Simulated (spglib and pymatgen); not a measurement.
SmAlAu in Pnma

Space group Pnma (No. 62); a = 7.3731 Å, b = 4.5203 Å, c = 7.7708 Å, α = β = γ = 90.00°

```csv
atom,site,symmetry,x,y,z
Sm,4c,.m.,0.0087,0.2500,0.6968
Al,4c,.m.,0.1733,0.2500,0.0791
Au,4c,.m.,0.2929,0.2500,0.4067
```

All Au atoms are moved by 0.15 Å along [110], the rest is kept.

**Question.** Give the symmetry of the changed crystal and its independent sites.

**Answer.** Monoclinic, point group m (order 2, from 8), Pearson symbol mP12. Geometry alone; nothing is said of energy. Sites in one of the equivalent settings:

Space group Pc (No. 7); a = 4.520 Å, b = 7.771 Å, c = 7.373 Å, α = 90.00°, β = 90.00°, γ = 90.00°

| atom | site | symmetry | x | y | z |
|---|---|---|---|---|---|
| Sm | 2a | 1 | 0.7500 | 0.5532 | 0.4913 |
| Sm | 2a | 1 | 0.2500 | 0.0532 | 0.0087 |
| Al | 2a | 1 | 0.7500 | 0.1709 | 0.3267 |
| Al | 2a | 1 | 0.2500 | 0.6709 | 0.1733 |
| Au | 2a | 1 | 0.7327 | 0.1567 | 0.6898 |
| Au | 2a | 1 | 0.2327 | 0.3433 | 0.2755 |

Coordinates from mp-1102449 of the Materials Project (computed, not measured). Analysis: spglib and pymatgen, 0.01 Å.
